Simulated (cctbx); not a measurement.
# CdNiO3 across an absorption edge

Space group Cmmm (no. 65), a = 5.3350 Å, b = 5.4660 Å, c = 3.8560 Å, α = 90.00°, β = 90.00°, γ = 90.00°.

```csv
atom,mult.,x,y,z,Ueq (Å²)
Cd1,2,1/2,0,1/2,0.0095
Ni1,2,0,0,0,0.0133
O1,4,1/4,1/4,0,0.0161
O2,2,0,0,1/2,0.0213
```

This is a model crystal, built by substitution and not relaxed, with assumed displacement parameters.

Calculated with cctbx: free-atom f′ and f″ from the Sasaki tables, no fine structure; amplitudes in electrons.

```csv
E (eV),F 0 0 1,F 0 2 2,F 1 1 0,F 2 2 0
7733,28.0,82.0,29.2,125.8
8083,29.4,80.4,30.6,124.2
8213,30.8,79.0,31.9,122.9
8273,32.1,77.7,33.3,121.6
8303,33.5,76.4,34.6,120.2
8318,34.9,75.1,36.0,118.9
8325,36.2,73.8,37.3,117.7
8329,37.5,72.5,38.6,116.4
8337,37.1,73.3,38.2,116.7
8341,35.5,74.7,36.6,118.2
8348,34.1,76.0,35.2,119.5
8363,32.5,77.5,33.7,120.9
8393,30.9,78.9,32.2,122.4
8483,28.9,80.7,30.1,124.2
8733,26.6,82.6,27.9,126.1
```

**Question.** Which edge is crossed, and why do the reflections move as they do?

The K edge of Ni. The edge is at 8333 eV. f′ of Ni falls from -3.9 e at 8213 eV to -7.5 e at 4 eV below it, and f″ steps from 0.48 to 3.91 e across it. Over that approach |F| changes by +22 % (0 0 1), -8 % (0 2 2), +21 % (1 1 0) and -5 % (2 2 0): a reflection falls where Ni scatters in phase with the total and rises where it scatters against it; it hardly moves where the Ni term is small or cancels by symmetry. Above the edge the larger f″ enters the imaginary part, where it can add to or cancel the other atoms' f″. The structure is centrosymmetric, so Friedel mates stay equal.

The run (cctbx, resonant scattering, CdNiO3) took 0.23 s on 1 thread of Arm Neoverse V2, shared host.

[Logs are printed without paths, hosts, clocks, repeated set-up lines and the standing remarks that a program may print on its own settings, such as how far it seeks lower states.]
